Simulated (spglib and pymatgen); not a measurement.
**Cr₅Se₈ in C2/m**

Space group C2/m (No. 12); a = 11.6820 Å, b = 7.2475 Å, c = 8.5017 Å, α = γ = 90.00°, β = 132.31°

| atom | site | symmetry | x | y | z |
|---|---|---|---|---|---|
| Cr | 2a | 2/m | 0.0000 | 0.0000 | 0.0000 |
| Cr | 4i | m | 0.2697 | 0.0000 | 0.0097 |
| Cr | 4h | 2 | 0.5000 | 0.2297 | 0.5000 |
| Se | 4i | m | 0.0220 | 0.0000 | 0.3223 |
| Se | 4i | m | 0.0456 | 0.5000 | 0.3329 |
| Se | 8j | 1 | 0.2127 | 0.2411 | 0.1697 |

Generate every atomic position in the conventional cell.

26 atoms, in fractional coordinates:

```
atom       x       y       z
----  ------  ------  ------
Cr    0.0000  0.0000  0.0000
Cr    0.5000  0.5000  0.0000
Cr    0.2303  0.5000  0.9903
Cr    0.2697  0.0000  0.0097
Cr    0.7303  0.0000  0.9903
Cr    0.7697  0.5000  0.0097
Cr    0.0000  0.2703  0.5000
Cr    0.0000  0.7297  0.5000
Cr    0.5000  0.2297  0.5000
Cr    0.5000  0.7703  0.5000
Se    0.0220  0.0000  0.3223
Se    0.4780  0.5000  0.6777
Se    0.5220  0.5000  0.3223
Se    0.9780  0.0000  0.6777
Se    0.0456  0.5000  0.3329
Se    0.4544  0.0000  0.6671
Se    0.5456  0.0000  0.3329
Se    0.9544  0.5000  0.6671
Se    0.2127  0.2411  0.1697
Se    0.2127  0.7589  0.1697
Se    0.2873  0.2589  0.8303
Se    0.2873  0.7411  0.8303
Se    0.7127  0.2589  0.1697
Se    0.7127  0.7411  0.1697
Se    0.7873  0.2411  0.8303
Se    0.7873  0.7589  0.8303
```

Coordinates from mp-1104327 of the Materials Project (computed, not measured). (spglib and pymatgen; tolerance 0.01 Å.)
